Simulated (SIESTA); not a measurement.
Input and output of a self-consistent single point for BiSb (P1, 2 atoms in the cell) (SIESTA)

Method: SIESTA with LDA PW92, numerical atomic orbitals TZP, PseudoDojo LDA standard norm-conserving potentials (rewritten from UPF to PSML).

This input was run:

```
# files in the folder: Sb.psml Bi.psml (PseudoDojo LDA standard)
SystemName  BiSb
SystemLabel BiSb

NumberOfAtoms                2
NumberOfSpecies              2
%block ChemicalSpeciesLabel
  1 51 Sb
  2 83 Bi
%endblock ChemicalSpeciesLabel
LatticeConstant              1.0 Ang
%block LatticeVectors
     2.226295000    1.285352000    3.975150000
    -2.226295000    1.285352000    3.975150000
     0.000000000   -2.570704000    3.975150000
%endblock LatticeVectors
AtomicCoordinatesFormat      Fractional
%block AtomicCoordinatesAndAtomicSpecies
     0.750336000    0.799882000    0.775069000  1
     0.249651000    0.200105000    0.224918000  2
%endblock AtomicCoordinatesAndAtomicSpecies

XC.functional                LDA
XC.authors                   PW92
PAO.BasisSize                TZP
PAO.EnergyShift              0.005 Ry
MeshCutoff                   400 Ry
%block kgrid.MonkhorstPack
    6   0   0  0.0
    0   6   0  0.0
    0   0   6  0.0
%endblock kgrid.MonkhorstPack
OccupationFunction           MP
OccupationMPOrder            0
ElectronicTemperature        0.272 eV

MaxSCFIterations             150
SCF.Mixer.Method             Broyden
SCF.Mixer.Weight             0.25
SCF.Mixer.History            6
SCF.DM.Tolerance             1.0E-05
Diag.ParallelOverK           true
WriteForces                  true
```

Log, with long lists cut:

```
reinit: Reading from file input.fdf

reinit: System Name: BiSb
reinit: System Label: BiSb

coor:   Atomic-coordinates input format  =     Fractional

siesta: Atomic coordinates (Bohr) and species
siesta:     -0.20844   0.00019  17.46743  1        1
siesta:      0.20844  -0.00019   5.06811  2        2

siesta: System type = bulk

initatomlists: Number of atoms, orbitals, and projectors:      2    44    50

siesta: ******************** Simulation parameters ****************************
redata: Spin configuration                          = none
redata: Time-Reversal Symmetry                      = T
redata: Number of Atomic Species                    =        2
redata: Mesh Cutoff                                 =   400.0000 Ry
redata: Net charge of the system                    =     0.0000 |e|
redata: Min. number of SCF Iter                     =        0
redata: Max. number of SCF Iter                     =      150
redata: SCF convergence failure will abort job
redata: SCF mix quantity                            = Hamiltonian
redata: Mix DM or H after convergence               =   F
redata: Recompute H after scf cycle                 =   F
redata: Mix DM in first SCF step                    =   T
redata: No kicks to SCF
redata: DM Mixing Weight for Kicks                  =     0.5000
redata: Require Harris convergence for SCF          =   F
redata: Harris energy tolerance for SCF             =     0.000100 eV
redata: Require DM convergence for SCF              =   T
redata: DM tolerance for SCF                        =     0.000010
redata: Require EDM convergence for SCF             =   F
redata: EDM tolerance for SCF                       =     0.001000 eV
redata: Require H convergence for SCF               =   T
redata: Hamiltonian tolerance for SCF               =     0.001000 eV
redata: Require (free) Energy convergence for SCF   =   F
redata: (free) Energy tolerance for SCF             =     0.000100 eV
redata: Using DFT-D3 dispersion                     =   F
redata: Using Saved Data (generic)                  =   F
redata: Method of Calculation                       = Diagonalization
redata: Electronic Temperature                      =  3156.4289 K
redata: Number of TDED substeps                     =        3
redata: Dynamics option                             = Single-point calculation
redata: Save all siesta data in one NC              =   F
redata: ***********************************************************************

%block SCF.Mixers
  Broyden
%endblock SCF.Mixers

%block SCF.Mixer.Broyden
  # Mixing method
  method broyden

  # Mixing options
  weight 0.2500
  weight.linear 0.2500
  weight.prime 0.2500
  history 6
%endblock SCF.Mixer.Broyden

DM_history_depth set to one: no extrapolation allowed by default for geometry relaxation
Size of DM history Fstack: 1
Total number of electrons:    30.000000
Total ionic charge:    30.000000

* ProcessorY, Blocksize:    1  45

* Orbital distribution balance (max,min):    44    44

k-point displ. along   1 input, could be:     0.00    0.50
k-point displ. along   2 input, could be:     0.00    0.50
k-point displ. along   3 input, could be:     0.00    0.50
 Kpoints in:          144 . Kpoints trimmed:          132

siesta: k-grid: Number of k-points = 132
siesta: k-points from Monkhorst-Pack grid
siesta: k-cutoff (effective) =    13.358 Ang
siesta: k-point supercell and displacements
siesta: k-grid:     6     0     0      0.000
siesta: k-grid:     0     6     0      0.000
siesta: k-grid:     0     0     6      0.000

diag: Algorithm                                     = D&C
diag: Parallel over k                               =   F
diag: Use parallel 2D distribution                  =   F
diag: Parallel block-size                           = 45
diag: Parallel distribution                         =     1 x     1
diag: Used triangular part                          = Lower
diag: Absolute tolerance                            =  0.100E-15
diag: Orthogonalization factor                      =  0.100E-05
diag: Memory factor                                 =  1.0000

superc: Internal auxiliary supercell:     5 x     7 x     5  =     175
superc: Number of atoms, orbitals, and projectors:    350   7700   8750

                        Single-point calculation

superc: Internal auxiliary supercell:     5 x     7 x     5  =     175
superc: Number of atoms, orbitals, and projectors:    350   7700   8750

outcell: Unit cell vectors (Ang):
        2.226295    1.285352    3.975150
       -2.226295    1.285352    3.975150
        0.000000   -2.570704    3.975150

outcell: Cell vector modules (Ang)   :    4.733956    4.733956    4.733956
outcell: Cell angles (23,13,12) (deg):     56.1052     56.1052     56.1052
outcell: Cell volume (Ang**3)        :     68.2511
new_DM -- step:     1
Initializing Density Matrix...

Attempting to read DM from file... Failed...
DM filled with atomic data:

InitMesh: MESH = 48 x 48 x 48 = 110592
InitMesh: Mesh cutoff (required, used) =   400.000   402.974 Ry

stepf: Methfessel-Paxton step function
       Using Hermite-Gauss polynomials of order  0

        iscf     Eharris(eV)        E_KS(eV)     FreeEng(eV)     dDmax    Ef(eV) dHmax(eV)
   scf:    1    -4688.930011    -4689.155009    -4689.162143  0.991441 -3.839191  2.419401
   scf:    2    -4689.360654    -4689.266915    -4689.274304  0.036771 -3.887398  1.309036
   scf:    3    -4689.346906    -4689.314348    -4689.321822  0.037063 -3.958107  0.457540
   scf:    4    -4689.319831    -4689.317670    -4689.325058  0.013596 -3.982844  0.043069
   scf:    5    -4689.317866    -4689.317797    -4689.325208  0.001950 -3.981249  0.022939
   scf:    6    -4689.317823    -4689.317812    -4689.325218  0.000472 -3.981282  0.003094
   scf:    7    -4689.317813    -4689.317812    -4689.325220  0.000132 -3.980773  0.001795
   scf:    8    -4689.317812    -4689.317812    -4689.325220  0.000084 -3.980443  0.001075
   scf:    9    -4689.317812    -4689.317812    -4689.325220  0.000040 -3.980287  0.000555
   scf:   10    -4689.317812    -4689.317812    -4689.325220  0.000022 -3.980211  0.000255
   scf:   11    -4689.317812    -4689.317812    -4689.325220  0.000012 -3.980169  0.000124
   scf:   12    -4689.317811    -4689.317812    -4689.325220  0.000007 -3.980146  0.000077

SCF Convergence by DM+H criterion
max |DM_out - DM_in|         :     0.0000065442
max |H_out - H_in|      (eV) :     0.0000768300
SCF cycle converged after 12 iterations

Using DM_out to compute the final energy and forces

siesta: E_KS(eV) =            -4689.3178

siesta: E_KS - E_eggbox =     -4689.3178

siesta: Atomic forces (eV/Ang):
     1    1.198200    0.237987   -1.383292
     2   -1.197108   -0.237908    1.382378
   Tot    0.001092    0.000079   -0.000914
   Max    1.383292
   Res    1.065086    sqrt( Sum f_i^2 / 3N )
   Max    1.383292    constrained

Stress tensor Voigt[x,y,z,yz,xz,xy] (kbar):      -17.78       -9.90       -3.34        7.36       43.10      -30.88
(Free)E + p*V (eV/cell)    -4688.8849
Target enthalpy (eV/cell)    -4689.3252

siesta: Program's energy decomposition (eV):
siesta: Ebs     =      -696.595024
siesta: Eions   =      5553.410176
siesta: Ena     =       455.781018
siesta: Ekin    =      2497.848285
siesta: Enl     =      -924.526619
siesta: Eso     =         0.000000
siesta: Edftu   =         0.000000
siesta: DEna    =        17.312987
siesta: DUscf   =         0.244890
siesta: DUext   =         0.000000
siesta: Ex      =     -1085.696707
siesta: Ec      =       -96.871489
siesta: Exc     =     -1182.568196
siesta: Eharris =     -4689.317811
siesta: Etot    =     -4689.317812
siesta: FreeEng =     -4689.325220

siesta: Atomic forces (eV/Ang):
siesta:      1    1.198200    0.237987   -1.383292
siesta:      2   -1.197108   -0.237908    1.382378
siesta: ----------------------------------------
siesta:    Tot    0.001092    0.000079   -0.000914

siesta: Stress tensor (static) (eV/Ang**3):
siesta:    -0.011095   -0.019276    0.026899
siesta:    -0.019276   -0.006176    0.004595
siesta:     0.026899    0.004595   -0.002082

siesta: Cell volume =         68.251085 Ang**3

siesta: Pressure (static):
siesta:                Solid            Molecule  Units
siesta:           0.00007026          0.00056695  Ry/Bohr**3
siesta:           0.00645100          0.05205488  eV/Ang**3
siesta:          10.33564916         83.40110996  kBar
```

The run converged in 12 iterations.

The starting cell comes from a database of computed structures (which also holds hypothetical and non-ambient phases and stackings), without a prior relaxation at this level. Its atoms were displaced at random from the sites of space group no. 160. Values carry the incompleteness of an atom-centred basis. Forces in this geometry exceed 1 eV/Å. The run gives no clean gap (levels at the Fermi energy touch, overlap or are partly filled at this smearing), which alone does not show that the compound is a metal.
